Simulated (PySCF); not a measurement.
Gas-phase reaction: CuBr + 2 NH ⇌ CuH + HBr + N2

Energies from PySCF, thermal terms from the rigid-rotor harmonic-oscillator model, ideal gas at 1 bar. † marks an energy on the PBE0/def2-TZVP geometry and frequencies; other levels use their own. MP2 freezes the core. 6-31G* has spherical d functions here. Open shells (unrestricted): NH (multiplicity 3); the rest are closed-shell singlets. B3LYP is the form with VWN-RPA correlation. Br, Cu: all electrons, no relativistic terms. MP2 isn't extrapolated to the basis-set limit.

```json
[
 {"level": "B3LYP/6-31G*", "ΔH°(298 K), kJ": "-517"},
 {"level": "HF/6-31G*", "ΔH°(298 K), kJ": "-188"},
 {"level": "HF/def2-TZVP†", "ΔH°(298 K), kJ": "-235"},
 {"level": "MP2/def2-SVP†", "ΔH°(298 K), kJ": "-580"},
 {"level": "MP2/def2-TZVPP†", "ΔH°(298 K), kJ": "…"},
 {"level": "PBE/def2-TZVP†", "ΔH°(298 K), kJ": "-611"},
 {"level": "PBE0/def2-QZVP†", "ΔH°(298 K), kJ": "…"},
 {"level": "PBE0/def2-SVP†", "ΔH°(298 K), kJ": "…"},
 {"level": "PBE0/def2-TZVP", "ΔH°(298 K), kJ": "-542"},
 {"level": "LDA/def2-TZVP†", "ΔH°(298 K), kJ": "-698"},
 {"level": "ωB97X-V/def2-TZVP†", "ΔH°(298 K), kJ": "…"}
]
```

Q: Fill in the missing entries.

A: 
- MP2/def2-TZVPP†, ΔH°(298 K), kJ: -614
- PBE0/def2-QZVP†, ΔH°(298 K), kJ: -536
- PBE0/def2-SVP†, ΔH°(298 K), kJ: -538
- ωB97X-V/def2-TZVP†, ΔH°(298 K), kJ: -570
